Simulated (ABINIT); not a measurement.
ABINIT 10.0.3, DFT, PBE, plane waves, JTH v2.0 PBE PAW: LiHfSe2, atoms displaced (from the phase in space group 164, mp-1206373), 4 atoms. Basis and mesh were picked for this test and aren't claimed converged.

```json
{
  "cell": "3.71, 3.71, 6.60 Å; 90, 90, 120°",
  "distance_to_the_nearest_atom": "2.61 to 2.66 Å",
  "task": "scf",
  "ecut": "15 Ha",
  "pawecutdg": "30 Ha",
  "nband": "16",
  "k mesh (ngkpt)": "6×6×4",
  "shiftk": "0×0×0",
  "nstep": "100",
  "tolvrs": "1e-09",
  "occopt": "7",
  "tsmear": "0.002 Ha",
  "diemac": "12",
  "prtwf": "0",
  "prtden": "0",
  "iscf": "17 (default)",
  "npulayit": "7 (default)",
  "diemix": "0.7 (default)",
  "dielng": "1.07748 (default)",
  "kptopt": "1 (default)",
  "k-points after symmetry": "76",
  "bands": "16",
  "symmetry_operations": "1"
}
```

Settings of this run: paral_kgb = 1, np_spkpt = 2, npband = 1, npfft = 1, bandpp = 16, wfoptalg = 111, nline = 3, istwfk = *1, rmm_diis = 0, tolrde = 0.005; 2 ranks.

```tsv
iteration	deltaE (Ha)	residm	nres2
1	-7.402E+01	5.196E+01	7.593E+00
2	-1.465E+00	5.343E+01	6.927E-01
3	-2.907E-01	4.969E+01	4.887E-01
4	-3.893E-01	5.451E+01	5.871E-01
5	-1.469E-01	4.896E+01	7.658E-01
6	-1.937E-01	5.346E+01	1.767E+00
7	-7.224E-02	5.014E+01	9.834E-01
8	-7.171E-02	5.281E+01	2.798E-01
9	-5.345E-02	4.962E+01	3.704E-01
10	-4.132E-02	5.284E+01	1.945E-01
11	-3.371E-02	4.839E+01	1.951E-01
12	-2.481E-02	5.280E+01	3.002E-01
13	-1.729E-02	4.806E+01	1.451E-01
14	-1.383E-02	5.177E+01	1.086E-01
…	…	…	…
51	-5.752E-05	4.182E+01	1.917E-04
52	-8.185E-06	4.843E+01	1.899E-04
53	-4.661E-05	3.996E+01	3.063E-05
54	-2.090E-06	5.054E+01	1.561E-05
55	-3.923E-05	4.153E+01	4.373E-06
56	-3.491E-06	4.814E+01	2.232E-06
57	-3.606E-05	3.984E+01	2.506E-05
58	4.063E-06	5.044E+01	3.219E-06
…	…	…	…
93	-6.836E-06	3.932E+01	1.935E-06
94	3.687E-06	4.925E+01	5.393E-07
95	-2.821E-06	3.975E+01	1.591E-06
96	2.781E-07	4.659E+01	1.245E-06
97	-5.674E-06	3.928E+01	7.149E-07
98	3.093E-06	4.914E+01	1.795E-06
99	-2.323E-06	3.964E+01	2.479E-07
100	2.575E-07	4.648E+01	3.206E-07
```

It was not converged within nstep = 100 iterations.

Q: Which change of settings makes this cycle converge?

A: Several could match; the one computed here: nline = 6 (49 SCF iterations), all else kept. With more settings changed, the fewest of all runs of this system: wfoptalg = 114, nline = 4 (default), istwfk = set by the k-point (default) (9). Counts are of single runs.
